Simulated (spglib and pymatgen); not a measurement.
Total pair distribution g(r) of the ideal crystal, all pairs weighted alike, broadened by a Gaussian of σ = 0.08 Å:

```
r (Å) | g(r)
      0.9 |  0.00
      1.0 | # 0.06
      1.1 | ######## 0.74
      1.2 | ####################### 2.06
      1.3 | ############## 1.22
      1.4 | ## 0.15
      1.5 |  0.00
      1.6 |  0.00
      1.7 |  0.00
      1.8 |  0.00
      1.9 |  0.00
      2.0 | # 0.05
      2.1 | ######## 0.73
      2.2 | ######################### 2.21
      2.3 | ################### 1.73
      2.4 | ######### 0.81
      2.5 | ################ 1.41
      2.6 | ################ 1.47
      2.7 | ########## 0.91
      2.8 | ######## 0.67
      2.9 | ############ 1.06
      3.0 | ######## 0.75
      3.1 | # 0.12
      3.2 | # 0.06
      3.3 | ##### 0.45
      3.4 | ######### 0.83
      3.5 | ####### 0.60
      3.6 | ################## 1.57
      3.7 | ############################## 2.69
      3.8 | ####################### 2.06
      3.9 | ###################### 1.93
      4.0 | ######## 0.71
      4.1 | # 0.13
      4.2 | ######## 0.74
      4.3 | ######################## 2.13
      4.4 | ########################### 2.39
      4.5 | ################ 1.40
      4.6 | ####### 0.66
      4.7 | ######## 0.69
      4.8 | ######## 0.75
      4.9 | ######## 0.69
      5.0 | ######## 0.72
      5.1 | ##### 0.41
      5.2 | ### 0.27
      5.3 | ###### 0.51
      5.4 | ####### 0.60
      5.5 | ### 0.27
      5.6 | ######### 0.76
      5.7 | ################ 1.43
      5.8 | ################ 1.39
      5.9 | ############### 1.31
      6.0 | ############ 1.11
```

### Question
Which structure gives this pair distribution?
(A) Ce2C(NO)2, P-3m1 (No. 164), a = b = 3.9174 Å, c = 8.3612 Å, α = β = 90.00°, γ = 120.00°
(B) CsCNO, Ima2 (No. 46), a = 8.0917 Å, b = 6.6672 Å, c = 6.6852 Å, α = β = γ = 90.00°
(C) Y2C(NO)2, P-3m1 (No. 164), a = b = 3.6990 Å, c = 8.1689 Å, α = β = 90.00°, γ = 120.00°

### Answer
C, Y2C(NO)2, P-3m1 (No. 164), a = b = 3.6990 Å, c = 8.1689 Å, α = β = 90.00°, γ = 120.00°

Other candidates: CsCNO, DFT-relaxed, Materials Project mp-1225916; Ce2C(NO)2, DFT-relaxed, Materials Project mp-1025352.

The structure is the DFT-relaxed one (GGA, GGA+U or r2SCAN) of Materials Project entry mp-546864. Worked out with spglib and pymatgen to 0.01 Å.
